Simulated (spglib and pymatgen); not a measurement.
PrPOsO structure problem

Consider the following.

```
CELL_PARAMETERS angstrom
      4.07528     0.00000     0.00000
      0.00000     4.07528     0.00000
      0.00000     0.00000     8.35243
ATOMIC_POSITIONS crystal
  Pr 0.00000 0.50000 0.85664
  Pr 0.50000 0.00000 0.14336
  P  0.00000 0.50000 0.35827
  P  0.50000 0.00000 0.64173
  Os 0.00000 0.00000 0.50000
  Os 0.50000 0.50000 0.50000
  O  0.00000 0.00000 0.00000
  O  0.50000 0.50000 0.00000
```

### Question
Reduce this cell to its standard setting and name the space group.

### Answer
Tetragonal, point group 4/mmm, Pearson symbol tP8; the primitive cell holds 8 atoms. Sites, in one of the equivalent choices of origin:

Space group P4/nmm, origin choice 1 (No. 129); a = 4.075 Å, b = 4.075 Å, c = 8.352 Å, α = 90.00°, β = 90.00°, γ = 90.00°

| atom | site | symmetry | x | y | z |
|---|---|---|---|---|---|
| Pr | 2c | 4mm | 0.5000 | 0.0000 | 0.1434 |
| P | 2c | 4mm | 0.0000 | 0.5000 | 0.3583 |
| Os | 2b | -4m2 | 0.5000 | 0.5000 | 0.5000 |
| O | 2a | -4m2 | 0.0000 | 0.0000 | 0.0000 |

The structure is the DFT-relaxed one (GGA, GGA+U or r2SCAN) of Materials Project entry mp-1080083. (spglib and pymatgen; tolerance 0.01 Å.)
